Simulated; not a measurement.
# K6S2BrF (antiperovskite-derived) (P4/mmm): converging the G0W0 gap

Wanted: a G0W0 gap for K6S2BrF (antiperovskite-derived) (P4/mmm) that is converged in bands and cutoff, or an estimate of the limit.

Program: an electronic-structure code. Level of theory: G0W0 on PBEsol, plane waves, PAW. Results are calculated unless marked as measured.

## 1. Set-up

Symmetry: P4/mmm, No. 123, tetragonal system. The conventional cell has a = 5.797 Å, b = 5.797 Å, c = 11.599 Å, α = 90.00°, β = 90.00°, γ = 90.00°. Nearest to F lie 12 K at 4.07 to 4.10 Å. Nearest to Br lie 12 K at 4.10 to 4.13 Å. S has 6 K at 2.90 Å nearest. K has 2 S at 2.90 Å nearest. Nearest to K lie 2 S at 2.90 Å and 4 Br at 4.10 Å and 8 K at 4.13 Å. Nearest to K lie 2 S at 2.90 Å and 2 F at 4.07 Å and 8 K at 4.07 to 4.13 Å and 2 Br at 4.13 Å. It derives from K3SF. Farther neighbours and most contacts between anions are not listed.

Structure file:

```cif
data_structure
_symmetry_space_group_name_H-M 'P 1'
_symmetry_Int_Tables_number 1
_cell_length_a 5.7975
_cell_length_b 5.7975
_cell_length_c 11.5995
_cell_angle_alpha 90.000
_cell_angle_beta 90.000
_cell_angle_gamma 90.000
_cell_volume 389.86
loop_
_atom_site_label
_atom_site_type_symbol
_atom_site_fract_x
_atom_site_fract_y
_atom_site_fract_z
_atom_site_occupancy
F1 F 0.00000 0.00000 0.00000 1
Br2 Br 0.00000 0.00000 0.50000 1
S3 S 0.50000 0.50000 0.24978 1
S4 S 0.50000 0.50000 0.75022 1
K5 K 0.50000 0.50000 0.00000 1
K6 K 0.50000 0.50000 0.50000 1
K7 K 0.50000 0.00000 0.24663 1
K8 K 0.50000 0.00000 0.75337 1
K9 K 0.00000 0.50000 0.24663 1
K10 K 0.00000 0.50000 0.75337 1
```

The structure was relaxed with PBEsol-D3(BJ). The runs that relaxed it are not among those shown. The default PAW set here is soft_2. Its files were made with PBE.

## 2. 223 empty bands, screening to 40 eV

G0W0 replaces the xc potential by the self-energy, built once from these orbitals. Only a window of levels is corrected, while the sums run over the empty bands that the input names.

input.yaml reads:

```yaml
crystal:
  lattice:
    - [5.7974571385, 0.0, 0.0]
    - [0.0, 5.7974571385, 0.0]
    - [0.0, 0.0, 11.5994874173]
  atoms:
    - { symbol: F, position: [0.0, 0.0, 0.0] }
    - { symbol: Br, position: [0.0, 0.0, 0.5] }
    - { symbol: S, position: [0.5, 0.5, 0.249777502] }
    - { symbol: S, position: [0.5, 0.5, 0.750222498] }
    - { symbol: K, position: [0.5, 0.5, 0.0] }
    - { symbol: K, position: [0.5, 0.5, 0.5] }
    - { symbol: K, position: [0.5, 0.0, 0.246634273] }
    - { symbol: K, position: [0.5, 0.0, 0.753365727] }
    - { symbol: K, position: [0.0, 0.5, 0.246634273] }
    - { symbol: K, position: [0.0, 0.5, 0.753365727] }
kpoints:
  mp_grid: { grid: [2, 2, 2] }
hamiltonian:
  xc: pbesol
scf:
  occupations: { method: fixed }
gw:
  n_empty_bands: 223
  ecut_chi: 40
  qp_bands: [v3, c3]
  qp_kpoints: band_edges
  screening: { model: contour_deformation }
```

Launch:

```console
> dft run input.yaml --threads 4 --pin off --max-ram 17510MiB --backend cpu --events-out ev --progress --plain --runs-dir out
```

Numbers of over 12 decimals in the logs are rounded to 6 here.

What it wrote:

```text
Engine: dft, aarch64-unknown-linux-gnu
Pseudopotentials: kind: paw
Pseudopotential: F, paw, valence charge 7, recommended cutoff 420 eV (normal), F.paw
Pseudopotential: Br, paw, valence charge 7, recommended cutoff 420 eV (normal), Br.paw
Pseudopotential: S, paw, valence charge 6, recommended cutoff 420 eV (normal), S.paw
Pseudopotential: K, paw, valence charge 9, recommended cutoff 420 eV (normal), K.paw
Functional definition: PBEsol
  exchange = pbesol_x
  correlation = pbesol_c
Crystal: 10 atoms, lattice volume = 389.865 Å³
Basis set: ecut = 420 eV, 7595 PW (Γ)
Bands: 50, of which v1, the nominal top of the filled ones, is band 40 counted from 1 (39 counted from 0)
Symmetry: 16 space group operations
Space group: P4/mmm (ITA 123), of the structure as read, at distance tolerance 7.3e-5 Å
k-points: 6 of 8
Non-local potential: F, projectors of the file, l = 0: 2, l = 1: 2, l = 2: 1
Non-local potential: Br, projectors of the file, l = 0: 2, l = 1: 2, l = 2: 2
Non-local potential: S, projectors of the file, l = 0: 2, l = 1: 2, l = 2: 2
Non-local potential: K, projectors of the file, l = 0: 3, l = 1: 2, l = 2: 2
PAW form: soft (Blöchl's): semilocal exchange-correlation on the pseudo side does not see the compensation charge
PAW frozen core: F, regenerated for the run's functional, and the local potential with it (the file was generated under x = pbe(κ = 0.804, μ = 0.219515), c = pbe(β = 0.066725))
PAW frozen core: Br, regenerated for the run's functional, and the local potential with it (the file was generated under x = pbe(κ = 0.804, μ = 0.219515), c = pbe(β = 0.066725))
PAW frozen core: S, regenerated for the run's functional, and the local potential with it (the file was generated under x = pbe(κ = 0.804, μ = 0.219515), c = pbe(β = 0.066725))
PAW frozen core: K, regenerated for the run's functional, and the local potential with it (the file was generated under x = pbe(κ = 0.804, μ = 0.219515), c = pbe(β = 0.066725))
PAW one-centre angular grid: F, 110 points (default); XC on 64 Gauss nodes
PAW one-centre angular grid: Br, 110 points (default); XC on 64 Gauss nodes
PAW one-centre angular grid: S, 110 points (default); XC on 64 Gauss nodes
PAW one-centre angular grid: K, 110 points (default); XC on 64 Gauss nodes
Initial density: superposition of atomic densities (neutral atoms: chi_scale 0, normalization atom), corrected by the library's trained network
Initial wavefunctions: pseudopotential atomic-orbital guess
Functional: x = pbesol(κ = 0.804, μ = 0.123457), c = pbesol(β = 0.046)
SCF iter   1: F=—  HF=-14412.411449 eV  |F-HF|=—  |Δ(HF+E_count)|=         —  Δρ=4.62e-3  dr2=1.26e-1  ethr=1.77e-3  ⟨swp⟩=5.0  Hψ=1047  notcnv=0  defer=42
preconditioner: auto → Resta (q_TF=auto, 2.095 Å⁻¹)  ε∞=2.4  [insulator: Δε(μ)=1.729 eV  Ē_g=13.074 eV  n_scr=54 (ndim 8)  ℏωp=15.3 eV  f_vac=0.229  ε∞_Penn≈2.4]
SCF iter   2: F=—  HF=-14412.384567 eV  |F-HF|=—  |Δ(HF+E_count)|=   2.69e-2  Δρ=3.13e-3  dr2=2.92e-2  ethr=1.57e-4  ⟨swp⟩=2.5  Hψ=571  notcnv=0  defer=45
SCF iter   3: F=—  HF=-14412.378621 eV  |F-HF|=—  |Δ(HF+E_count)|=   5.95e-3  Δρ=7.11e-4  dr2=5.26e-3  ethr=3.66e-5  ⟨swp⟩=2.0  Hψ=493  notcnv=0  defer=47
SCF iter   4: F=—  HF=-14412.377587 eV  |F-HF|=—  |Δ(HF+E_count)|=   1.03e-3  Δρ=2.56e-4  dr2=1.06e-3  ethr=6.58e-6  ⟨swp⟩=2.7  Hψ=409  notcnv=0  defer=48
SCF iter   5: F=—  HF=-14412.377566 eV  |F-HF|=—  |Δ(HF+E_count)|=   2.14e-5  Δρ=7.76e-5  dr2=5.44e-5  ethr=1.33e-6  ⟨swp⟩=2.2  Hψ=376  notcnv=0  defer=48
SCF iter   6: F=—  HF=-14412.377604 eV  |F-HF|=—  |Δ(HF+E_count)|=   3.83e-5  Δρ=2.64e-5  dr2=4.48e-6  ethr=6.80e-8  ⟨swp⟩=2.2  Hψ=501  notcnv=0  defer=48
SCF iter   7: F=—  HF=-14412.377610 eV  |F-HF|=—  |Δ(HF+E_count)|=   5.90e-6  Δρ=7.45e-6  dr2=2.81e-7  ethr=5.60e-9  ⟨swp⟩=2.0  Hψ=475  notcnv=0  defer=48
SCF iter   8: F=-14412.377611 eV  HF=-14412.377611 eV  |F-HF|=4.93e-8  |Δ(HF+E_count)|=   4.68e-7  Δρ=2.31e-6  dr2=3.07e-8  ethr=1.25e-10  ⟨swp⟩=16.8  Hψ=1556  notcnv=0
SCF 1 converged in 8 iterations: F = -14412.377611 eV  dr2 = 3.07e-8
  greatest PAW one-centre occupation: 0.987 electrons in one spin orbital (limit 2), on the K atom at site 5 (counted from 0), in its partial waves of l = 0
NSCF: frozen V_eff on 6 k-points
G₀W₀ screening: q 1/6
[... further progress lines ...]
SCF converged after 8 iterations
Free energy (F): -14412.377611 eV
Harris-Foulkes:  -14412.377611 eV  (|F-HF|=4.93e-8)
Internal energy: -14412.377611 eV  (E = F + TS)
E sigma→0 (E₀):  -14412.377611 eV
Fermi energy:    1.626627 eV
--- Per-component energies (eV) ---
  E_band       = -822.199012
  E_kinetic    = 2080.521574
  E_local      = -5443.393119  (includes V_loc(G=0)·N_el)
  E_nonlocal   = 282.568336
  E_hartree    = 1943.550563
  E_xc         = -1336.370712
  E_vxc        = -1365.828195  (∫ρ·V_xc dr)
  E_paw        = -8135.211281  (= ΣΔE_a)
  E_vpaw       = -263.171813  (= ΣTr[D̂ρ^β])
  E_aug_tail   = 0.001990  (compensation charges beyond the density's cutoff)
  E_ewald      = -3804.950885
  E_core_change = 0.905923  (= ΣΔE_core)
  E_smearing   = -0.000000  (= −TS)
  E_closure    = -0.000000  (closes the sum)
  Σ components = -14412.377611   (vs F -14412.377611, Δ=0.00e0)
--- Band table (eV; the first three rows and the last of 6) ---
  k-point 0: bands = [... 36 lower, 1.5224, 1.6226, 1.6266, 1.6266, 3.4198, 4.8852, 5.1639, 5.7221, ... 6 higher]
  k-point 1: bands = [... 36 lower, 1.5675, 1.5675, 1.5795, 1.5795, 3.8561, 4.0289, 5.5832, 5.8413, ... 6 higher]
  k-point 2: bands = [... 36 lower, 0.8171, 1.4477, 1.5192, 1.5223, 4.8864, 5.1233, 5.5001, 6.2293, ... 6 higher]
  k-point 5: bands = [... 36 lower, 0.7529, 0.7529, 1.0104, 1.0166, 5.6970, 5.8365, 6.1594, 6.1594, ... 6 higher]
--- G₀W₀: contour deformation, 6 samples at zero and on the imaginary axis and 1 off it, 8 q-points, 223 empty bands' worth ---
  eigenvalues of the whole cell's RPA ε∞ on this k-mesh (on a slab, of 1 + 4πα/V) = 2.4509, 2.7228, 2.7228; static W/v taken at q = 0 is 0.362838
  bands read: the sum over 263 bands ends inside a degenerate multiplet in 1 slot, whose members it reads at an even weight; the widest, k=4: bands 263 to 264 (counted from 1) at 1/2 each
  gw.qp_kpoints: band_edges: 6 of 6 stored k-points solved, in 1 pass; an edge of the gap read off the rows below is read off those points alone
    ik  band        ε_KS         Σx   Σc(E_QP)       V_xc       Z   E_QP_lin       E_QP  E_QP is
     0    38      1.6226   -17.8087     2.4072   -14.4975  0.7562     0.6855     0.7186  root
     0    39      1.6266   -17.9583     2.5121   -14.4983  0.7530     0.6391     0.6786  root
     0    40      1.6266   -17.9583     2.5121   -14.4983  0.7530     0.6391     0.6786  root
     0    41      3.4198    -2.9533    -2.6698    -6.1940  0.8262     4.0000     3.9906  root
     0    42      4.8852    -3.3735    -2.7570    -6.8332  0.8061     5.6144     5.5879  root
     0    43      5.1639    -4.5098    -2.7587    -8.0406  0.8003     5.9492     5.9359  root
     1    38      1.5675   -17.7987     2.5128   -14.3297  0.7521     0.5700     0.6113  root
     1    39      1.5795   -17.7673     2.4927   -14.3265  0.7528     0.5913     0.6314  root
     1    40      1.5795   -17.7673     2.4927   -14.3265  0.7528     0.5913     0.6314  root
     1    41      3.8561    -3.9170    -2.6745    -7.2408  0.8156     4.5190     4.5053  root
     1    42      4.0289    -3.3596    -2.5869    -6.5587  0.8202     4.6539     4.6411  root
     1    43      5.5832    -3.1942    -2.7964    -6.7768  0.8100     6.3938     6.3695  root
     2    38      1.4477   -17.4667     2.4860   -14.0220  0.7512     0.4462     0.4890  root
     2    39      1.5192   -17.4691     2.3869   -14.1649  0.7558     0.5666     0.6019  root
     2    40      1.5223   -17.6036     2.4786   -14.1688  0.7526     0.5249     0.5661  root
     2    41      4.8864    -3.4983    -2.7191    -6.9544  0.8129     5.6420     5.6235  root
     2    42      5.1233    -4.4704    -2.6770    -7.8806  0.8089     5.8751     5.8566  root
     2    43      5.5001    -2.9858    -2.7255    -6.3928  0.8139     6.1987     6.1816  root
     3    38      1.1421   -17.1599     2.4707   -13.7653  0.7466     0.1759     0.2182  root
     3    39      1.4831   -17.5296     2.4814   -14.0906  0.7519     0.4836     0.5256  root
     3    40      1.4857   -17.5341     2.4819   -14.0950  0.7519     0.4867     0.5286  root
     3    41      5.0438    -3.7044    -2.7980    -7.2693  0.8096     5.8311     5.8108  root
     3    42      5.2250    -3.0265    -2.6466    -6.3520  0.8164     5.9209     5.9038  root
     3    43      5.2353    -4.1282    -2.6630    -7.4949  0.8113     5.9577     5.9391  root
[...]
4    42      6.1574    -3.3749    -3.0379    -7.2242  0.8083     6.9931     6.9687  root
     4    43      6.1786    -4.2590    -2.7331    -7.7877  0.7983     7.0025     6.9741  root
     5    38      0.7529   -21.1871     3.7396   -16.2337  0.7128    -0.5547    -0.4608  root
     5    39      1.0104   -16.7766     2.4612   -13.3709  0.7447     0.0195     0.0659  root
     5    40      1.0166   -16.7511     2.4540   -13.3552  0.7448     0.0277     0.0747  root
     5    41      5.6970    -3.4929    -2.8537    -7.1508  0.8107     6.5261     6.5012  root
     5    42      5.8365    -2.8302    -2.7380    -6.3368  0.8152     6.6285     6.6050  root
     5    43      6.1594    -4.1423    -2.7436    -7.6955  0.7999     6.9980     6.9690  root
```

It took 27 s on 4 threads of Arm Neoverse V2, shared host; peak memory 1.8 GiB.

In the SCF lines HF is the Harris–Foulkes energy and dr2 the Hartree energy of the density residual, in eV; the loop may stop once dr2 is under the threshold and the program's other checks hold. Hψ counts applications of the Hamiltonian.

This step gave:

| Item | Value |
| --- | --- |
| bands summed | 263 |
| RPA ε∞ on this mesh (eigenvalues) | 2.451, 2.723, 2.723 |
| plane waves in the screening matrix | 203 |
| q-points in the mesh | 8 |
| G0W0 gap on the mesh | 3.272 eV |
| k of the valence top | 0, 0, 0 |
| k of the conduction bottom | 0, 0, 0 |
| starting gap on the mesh | 1.793 eV |
| Z at the valence top | 0.7562 |
| Z at the conduction bottom | 0.8262 |
| least direct G0W0 gap on the computed points | 3.272 eV |

The gap on the mesh goes from 1.79 eV to 3.27 eV, a correction of +1.48 eV. Between the two edge states, bare exchange in place of the xc potential would open the gap by 6.55 eV, and correlation takes back 5.08 eV.

## 3. 885 empty bands, screening to 100 eV

Bands and screening cutoff are moved together, since each hides the error of the other.

Changes to input.yaml since step 2:

```diff
@@ -23,4 +23,4 @@
 gw:
-  n_empty_bands: 223
-  ecut_chi: 40
+  n_empty_bands: 885
+  ecut_chi: 100.0
   qp_bands: [v3, c3]
```

What it wrote:

```text
[...]
Crystal: 10 atoms, lattice volume = 389.865 Å³
Basis set: ecut = 420 eV, 7595 PW (Γ)
Bands: 50, of which v1, the nominal top of the filled ones, is band 40 counted from 1 (39 counted from 0)
[... 1 set-up line left out ...]
[...]
k-points: 6 of 8
[...]
SCF iter   1: F=—  HF=-14412.411449 eV  |F-HF|=—  |Δ(HF+E_count)|=         —  Δρ=4.62e-3  dr2=1.26e-1  ethr=1.77e-3  ⟨swp⟩=5.0  Hψ=1047  notcnv=0  defer=42
[...]
SCF iter   8: F=-14412.377611 eV  HF=-14412.377611 eV  |F-HF|=4.93e-8  |Δ(HF+E_count)|=   4.68e-7  Δρ=2.31e-6  dr2=3.07e-8  ethr=1.25e-10  ⟨swp⟩=16.8  Hψ=1556  notcnv=0
SCF 1 converged in 8 iterations: F = -14412.377611 eV  dr2 = 3.07e-8
[...]
NSCF: frozen V_eff on 6 k-points
G₀W₀ screening: q 1/6
[... further progress lines ...]
SCF converged after 8 iterations
Free energy (F): -14412.377611 eV
[...]
Internal energy: -14412.377611 eV  (E = F + TS)
E sigma→0 (E₀):  -14412.377611 eV
Fermi energy:    1.626627 eV
[...]
--- Band table (eV; the first three rows and the last of 6) ---
  k-point 0: bands = [... 36 lower, 1.5224, 1.6226, 1.6266, 1.6266, 3.4198, 4.8852, 5.1639, 5.7221, ... 6 higher]
  k-point 1: bands = [... 36 lower, 1.5675, 1.5675, 1.5795, 1.5795, 3.8561, 4.0289, 5.5832, 5.8413, ... 6 higher]
  k-point 2: bands = [... 36 lower, 0.8171, 1.4477, 1.5192, 1.5223, 4.8864, 5.1233, 5.5001, 6.2293, ... 6 higher]
  k-point 5: bands = [... 36 lower, 0.7529, 0.7529, 1.0104, 1.0166, 5.6970, 5.8365, 6.1594, 6.1594, ... 6 higher]
[...]
`?` marks the rows in doubt; gw_qp.tsv's column doubts and the gw_qp event give each row's grounds
[...]
0    38      1.6226   -17.8087     2.0689   -14.4975  0.7458     0.3026     0.3804  root
     0    39      1.6266   -17.9583     2.1793   -14.4983  0.7435     0.2560     0.3459  root
     0    40      1.6266   -17.9583     2.1793   -14.4983  0.7435     0.2560     0.3459  root
     0    41      3.4198    -2.9533    -2.7240    -6.1940  0.8254     3.9439     3.9364  root
     0    42      4.8852    -3.3735    -2.8584    -6.8332  0.8044     5.5029     5.4865  root
     0    43      5.1639    -4.5098    -2.8540    -8.0406  0.7983     5.8532     5.8406  root
     1    38      1.5675   -17.7987     2.1880   -14.3297  0.7428     0.1942     0.2864  root
     1    39      1.5795   -17.7673     2.1604   -14.3265  0.7434     0.2077     0.2992  root
[...]
4    38      0.8169   -19.6381     3.0780   -15.2735  0.7157    -0.5746    -0.4698  root ?
     4    39      0.8169   -19.6381     3.0780   -15.2735  0.7157    -0.5746    -0.4698  root ?
[...]
4    43      6.1786    -4.2590    -2.8234    -7.7877  0.7963     6.9052     6.8838  root
     5    38      0.7529   -21.1871     3.6452   -16.2337  0.7038    -0.6702    -0.5553  root ?
     5    39      1.0104   -16.7766     2.1733   -13.3709  0.7354    -0.3244    -0.2219  root ?
     5    40      1.0166   -16.7511     2.1696   -13.3552  0.7355    -0.3154    -0.2097  root ?
     5    41      5.6970    -3.4929    -2.9454    -7.1508  0.8093     6.4279     6.4096  root
     5    42      5.8365    -2.8302    -2.8324    -6.3368  0.8141     6.5276     6.5105  root
     5    43      6.1594    -4.1423    -2.8319    -7.6955  0.7979     6.9023     6.8807  root
```

Elapsed: 4.7 min, on 4 threads; peak memory 7.8 GiB; 18 min of CPU time.

Numbers from this step:

| Quantity | Value |
| --- | --- |
| bands summed | 925 |
| RPA ε∞ on this mesh (eigenvalues) | 2.423, 2.688, 2.688 |
| plane waves in the screening matrix | 927 |
| q-points in the mesh | 8 |
| G0W0 gap on the mesh | 3.556 eV |
| k of the valence top | 0, 0, 0 |
| k of the conduction bottom | 0, 0, 0 |
| starting gap on the mesh | 1.793 eV |
| Z at the valence top | 0.7458 |
| Z at the conduction bottom | 0.8254 |
| least direct G0W0 gap on the computed points | 3.556 eV |

Against the run with 2×2×2 mesh, 223 empty bands, screening to 40 eV, the gap moves by +0.28 eV.

## 4. Side by side

Times are wall times on 4 threads of Arm Neoverse V2, shared host, good to a factor of about two.

| mesh | files | frequency | bands summed | cutoff (eV) | start (eV) | G0W0 (eV) | time | host memory (GiB) |
| --- | --- | --- | --- | --- | --- | --- | --- | --- |
| 2×2×2 | default PAW | contour deformation | 263 | 40 | 1.793 | 3.272 | 27 s | 1.8 |
| 2×2×2 | default PAW | contour deformation | 925 | 100 | 1.793 | 3.556 | 4.7 min | 7.8 |

The parts of the quasiparticle energy at the two band edges (eV; QP = start + Σx + Σc − Vxc):

| run | edge | start | Σx | Σc | Vxc | Z | QP |
| --- | --- | --- | --- | --- | --- | --- | --- |
| 263 bands | valence top | 1.62 | -17.81 | 2.41 | -14.50 | 0.76 | 0.72 |
| 263 bands | conduction bottom | 3.42 | -2.95 | -2.67 | -6.19 | 0.83 | 3.99 |
| 925 bands | valence top | 1.62 | -17.81 | 2.07 | -14.50 | 0.75 | 0.38 |
| 925 bands | conduction bottom | 3.42 | -2.95 | -2.72 | -6.19 | 0.83 | 3.94 |

## 5. Results

| Item | Value |
| --- | --- |
| 263 bands, 40 eV | 3.272 eV |
| 925 bands, 100 eV | 3.556 eV |
| estimated limit in bands and cutoff | 3.67 eV |
| mesh and start | 2×2×2, PBEsol |

In words: A line in one over the bands through the two rungs gives 3.67 eV, +0.11 eV from the top rung; with two points alone it is an unchecked estimate. The rungs stand 0.40 eV (263 bands) and 0.11 eV (925 bands) from it. From 263 to 925 bands the gap moves by +0.28 eV while the time grows 11-fold. Σc changes by −0.34 eV at the valence top and −0.05 eV at the conduction bottom, so the valence edge carries most of the change. The 2×2×2 mesh is coarse for this cell (its supercell is 12 Å along the shortest edge). The RPA ε∞ on it, from the PBEsol start, is 2.42 and 2.69; such meshes misread the long-range screening, most where the gap is narrow. The many-body steps are scalar-relativistic: spin-orbit coupling is not in them.

[Paths, hosts, dates, memory and timing lines, banners, echoed tables and standing remarks are left out of the program output.]

[Logs are printed without paths, hosts, clocks, repeated set-up lines and the standing remarks that a program may print on its own settings, such as how far it seeks lower states.]

[Runs of the session that timed out or met a known fault of the program may be left out.]

[Cells called generated may have been cut or substituted from an entry of the Crystallography Open Database or the Materials Project.]

[Hosts, paths, dates, database ids (printed as entryN), source tags and the programs' standing remarks are cut or masked in the printed files.]
